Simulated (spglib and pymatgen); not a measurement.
Film: Ca3Hg, Pnma (No. 62), a = 7.9706 Å, b = 10.2918 Å, c = 6.9483 Å, α = β = γ = 90.00°.

Substrate: ZnO, P6₃mc (No. 186), a = b = 3.2373 Å, c = 5.2221 Å, α = β = 90.00°, γ = 120.00°; face (100).

How well do low-index faces of Ca3Hg match ZnO (100)? Give a small common cell within about 3 % in length and 1 % in angle.

This is not unique; one that fits is lattice matching after Zur and McGill, cells up to 250 Å², about 3 % in length and 1 % in angle, strain as put on the film; geometry alone, chemistry at the interface ignored.

```tsv
film face	film meshes	substrate meshes	area (Å²)	side 1 (Å)	side 2 (Å)	angle (°)	strain 1 (%)	strain 2 (%)
(100)	none	–	–	–	–	–	–	–
(010)	none	–	–	–	–	–	–	–
(001)	2	10	169.1	10.44	16.19	90.0	+1.5	+1.5
(110)	none	–	–	–	–	–	–	–
```

ZnO: The structure is the DFT-relaxed one (GGA, GGA+U or r2SCAN) of Materials Project entry mp-2133.

Structure: Materials Project mp-1105761, relaxed with DFT. Worked out with spglib and pymatgen to 0.01 Å.
